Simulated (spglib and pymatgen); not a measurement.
# ScSiPt: one structure

This cell was written in a non-standard basis with a shifted origin.

```yaml
crystal:
  lattice:
    - [-6.60801, 0.00000, -7.26776]
    - [6.60801, 4.14813, 0.00000]
    - [0.00000, -4.14813, 0.00000]
  atoms:
    - { symbol: Pt, position: [0.77202, 0.48703, 0.38006] }
    - { symbol: Pt, position: [0.27202, 0.08781, 0.48084] }
    - { symbol: Pt, position: [0.43902, 0.65403, 0.54706] }
    - { symbol: Pt, position: [0.93902, 0.25481, 0.64784] }
    - { symbol: Sc, position: [0.65374, 0.67108, 0.06411] }
    - { symbol: Sc, position: [0.05730, 0.07076, 0.96379] }
    - { symbol: Sc, position: [0.55730, 0.07464, 0.46767] }
    - { symbol: Sc, position: [0.15374, 0.66720, 0.56023] }
    - { symbol: Si, position: [0.44804, 0.27093, 0.16396] }
    - { symbol: Si, position: [0.76300, 0.08589, 0.97892] }
    - { symbol: Si, position: [0.26300, 0.47091, 0.86394] }
    - { symbol: Si, position: [0.94804, 0.65595, 0.04898] }
```

Task: Find the space group, the conventional cell and the occupied Wyckoff positions.

Result: Orthorhombic, point group mmm, Pearson symbol oP12; the primitive cell holds 12 atoms. Sites, in one of the equivalent choices of origin:

Space group Pnma (No. 62); a = 6.608 Å, b = 4.148 Å, c = 7.268 Å, α = β = γ = 90.00°

| atom | site | symmetry | x | y | z |
|---|---|---|---|---|---|
| Sc | 4c | .m. | 0.4981 | 0.2500 | 0.2018 |
| Si | 4c | .m. | 0.1925 | 0.7500 | 0.0925 |
| Pt | 4c | .m. | 0.1996 | 0.2500 | 0.9165 |

The structure is the DFT-relaxed one (GGA, GGA+U or r2SCAN) of Materials Project entry mp-9225. Analysis: spglib and pymatgen, 0.01 Å.
